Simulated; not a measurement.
Troubleshooting the program: a failed run on a (100) slab of TlBi (parent structure as set up here; 8 atoms in the cell). The aim is a self-consistent single point with DFT, PBE, plane waves, default PAW files.

Cell that was meant: a = 4.8063 Å, b = 5.6778 Å, c = 22.4488 Å, α = 90.00°, β = 90.00°, γ = 90.00°.

Part of the input:

Input for the program:
```yaml
hamiltonian:
  xc: pbe
  pseudopotentials: { kind: paw }
magnetization:
  spin_orbit: true
scf:
  occupations: { method: fermi_dirac, width: 0.1 eV }
output:
```

Output, abridged:

```
Error: inconsistent input (magnetization.spin_orbit, magnetization.noncollinear): true requires noncollinear: true — spin–orbit coupling acts on 2-spinor wavefunctions; set both flags
```

Problem. From the messages shown, name the fault and mend the input.

Solution. The fault is spin-orbit coupling without the non-collinear switch. Spin-orbit coupling mixes the two spin components, so the orbitals must be spinors. To fix it, switch non-collinear spin on with it, or drop the coupling. The program stopped before any SCF iteration.

The sound input it was made from differs as follows (other fixes are possible):
```diff
-magnetization:
-  spin_orbit: true
```

With that input, the run converged in 8 iterations: free energy E − TS (on the zero of these files) -95358.3427 eV; Fermi level (on the code's own zero) 1.60 eV; pressure averaged over the cell with its vacuum -1.61 GPa; largest force (vector length) 0.320 eV/Å (DFT, PBE, plane waves, default PAW files).

On the sound input: the starting cell was generated: these elements placed on a structure prototype, without a prior relaxation; it need not be a known phase or ordering of this composition. The slab is cut from that crystal, and its faces are unrelaxed.
